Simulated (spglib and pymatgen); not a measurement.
## Sr(SiPt)$_{2}$ in I4/mmm

Space group I4/mmm (No. 139); a = b = 4.3163 Å, c = 10.1921 Å, α = β = γ = 90.00°

```json
[
 {"atom": "Sr", "site": "2a", "symmetry": "4/mmm", "x": "0.0000", "y": "0.0000", "z": "0.0000"},
 {"atom": "Si", "site": "4d", "symmetry": "-4m2", "x": "0.0000", "y": "0.5000", "z": "0.2500"},
 {"atom": "Pt", "site": "4e", "symmetry": "4mm", "x": "0.0000", "y": "0.0000", "z": "0.3595"}
]
```

Problem. List all atoms of the conventional cell.

Solution. 10 atoms, in fractional coordinates:

| atom | x | y | z |
|---|---|---|---|
| Sr | 0.0000 | 0.0000 | 0.0000 |
| Sr | 0.5000 | 0.5000 | 0.5000 |
| Si | 0.0000 | 0.5000 | 0.2500 |
| Si | 0.0000 | 0.5000 | 0.7500 |
| Si | 0.5000 | 0.0000 | 0.2500 |
| Si | 0.5000 | 0.0000 | 0.7500 |
| Pt | 0.0000 | 0.0000 | 0.3595 |
| Pt | 0.0000 | 0.0000 | 0.6405 |
| Pt | 0.5000 | 0.5000 | 0.1405 |
| Pt | 0.5000 | 0.5000 | 0.8595 |

Coordinates from mp-1218889 of the Materials Project (computed, not measured). (spglib and pymatgen; tolerance 0.01 Å.)
